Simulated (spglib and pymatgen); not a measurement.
This cell was written in a non-standard basis with a shifted origin.

```xyz
12
Lattice="-3.2587 0.5159 8.7549 0.0611 4.0976 6.4468 -6.3021 0.4612 4.2926" Properties=species:S:1:pos:R:3 pbc="T T T"
Co    -6.1426     4.0294    14.6543
Co    -3.0532     1.7523     9.3059
Co    -3.0213     3.8185    12.4958
Co    -6.2046     1.9626    11.4203
P     -5.0143     0.8253     9.8913
P     -4.9533     0.8460     6.5801
P     -3.4682     3.7260    10.2959
P     -1.7882     1.5520     5.9074
S     -1.0417     1.4338     3.9018
S     -7.3767     3.1340    12.9722
S     -4.1787     2.6053     7.5282
S     -5.6092     3.8192    10.2570
```

Task: Determine the space group and list the independent atoms.

Result: Cubic, point group 23, Pearson symbol cP12; the primitive cell holds 12 atoms. Sites, in one of the equivalent choices of origin:

Space group P2₁3 (No. 198); a = b = c = 5.402 Å, α = β = γ = 90.00°

| atom | site | symmetry | x | y | z |
|---|---|---|---|---|---|
| Co | 4a | .3. | 0.9975 | 0.9975 | 0.9975 |
| P | 4a | .3. | 0.3857 | 0.3857 | 0.3857 |
| S | 4a | .3. | 0.6148 | 0.6148 | 0.6148 |

Structure: Materials Project mp-1226003, relaxed with DFT. (spglib and pymatgen; tolerance 0.01 Å.)
